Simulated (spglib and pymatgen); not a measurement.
Simulated powder pattern, Co Kα, λ = 1.79026 Å (kinematic, ideal powder, no thermal factors, no anomalous dispersion; the 14 strongest lines at most, above 1 %, up to 2θ = 90°):

| 2θ (°) | I/Imax (%) |
|---|---|
| 8.11 | 42 |
| 11.02 | 31 |
| 13.36 | 15 |
| 32.65 | 100 |
| 32.87 | 46 |
| 33.99 | 6.9 |
| 41.43 | 12 |
| 45.16 | 14 |
| 46.13 | 32 |
| 47.88 | 28 |
| 48.48 | 19 |
| 59.82 | 17 |
| 68.41 | 8.5 |
| 80.35 | 8.2 |

Problem. Which structure gives this pattern?
A. PrSiI, P-3m1 (No. 164), a = b = 4.2133 Å, c = 11.9884 Å, α = β = 90.00°, γ = 120.00°
B. La2Os2I, P6₃/mmc (No. 194), a = b = 4.3281 Å, c = 18.0751 Å, α = β = 90.00°, γ = 120.00°
C. Pr3OsI3, P2₁/m (No. 11), a = 9.3365 Å, b = 4.3603 Å, c = 12.6714 Å, α = γ = 90.00°, β = 92.95°
D. Pr2Co2I, P6₃/mmc (No. 194), a = b = 4.0743 Å, c = 17.7728 Å, α = β = 90.00°, γ = 120.00°

Solution. C, Pr3OsI3, P2₁/m (No. 11), a = 9.3365 Å, b = 4.3603 Å, c = 12.6714 Å, α = γ = 90.00°, β = 92.95°

Other candidates: Pr2Co2I, DFT-relaxed, Materials Project mp-567727; La2Os2I, DFT-relaxed, Materials Project mp-1205536; PrSiI, DFT-relaxed, Materials Project mp-1206235.

Structure: Materials Project mp-570779, relaxed with DFT. Analysis: spglib and pymatgen, 0.01 Å.
